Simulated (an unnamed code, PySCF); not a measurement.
Species: NH$_{3}$ (charge +1, doublet). SMILES: [NH3+]
Structure (B3LYP-D3(BJ)/def2-TZVP (unnamed code) minimum search):
```
N
H 1 1.0255
H 1 1.0255 2 120.00
H 1 1.0255 2 120.00 3 -180.00
```
Charge +1, spin multiplicity 2.

Quantity: vertical ionisation energy (to the singlet state of charge +2; each state is the SCF solution reached for its spin; the molecule has degenerate orbitals, so one determinant may break the symmetry), in eV. Valence correlation only, unless marked. UHF or UKS for open shells. Spin-orbit coupling is left out. Non-relativistic. Basis-set limits of correlation are two-point, X^-3; Hartree-Fock from the larger set. [CCSD(T)-MP2]/basis is that difference in the basis named.

```tsv
level	program	vertical ionisation energy (eV)	minus last row
HF/aug-cc-pVDZ	unnamed code	22.82	-0.87
B2PLYP/def2-TZVPD	unnamed code	23.71	0.02
MP2/aug-cc-pVQZ	unnamed code	23.70	0.01
SCS-MP2/def2-SVPD	unnamed code	23.50	-0.19
CCSD(T)/def2-TZVPPD	unnamed code	23.64	-0.05
RI-MP2/CBS(aug-cc-pVTZ,aug-cc-pVQZ)+[CCSD(T)-MP2]/aug-cc-pVTZ	unnamed code	23.70	0.01
CCSD(T)/CBS(aug-cc-pVTZ,aug-cc-pVQZ)	unnamed code	23.69	0.00
```

For comparison, minus the highest occupied orbital energy (PySCF): 18.03 eV at BP86/def2-TZVPD, 20.29 eV at MN15/def2-TZVPD, 25.06 eV at HF/def2-TZVPD.
